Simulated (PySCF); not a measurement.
Br3Si, SMILES Br[Si](Br)Br, multiplicity 2. The structure is a stationary point at PBE-D3(BJ)/def2-SVP. The isomer is the one that the SMILES or the coordinates give; other isomers of the formula were not compared.

Computed equilibrium geometry at PBE-D3(BJ)/def2-SVP (PySCF confirms it by a frequency run) as bond lengths and angles, and its point group:
point group C3v.
Atoms: Br1 Si2 Br3 Br4. Bonds (Å): Br1–Si2 2.247, Si2–Br3 2.247, Si2–Br4 2.247. Angles (°): Br1–Si2–Br3 109.9, Br1–Si2–Br4 109.9, Br3–Si2–Br4 109.9.
Charge 0, spin multiplicity 2.
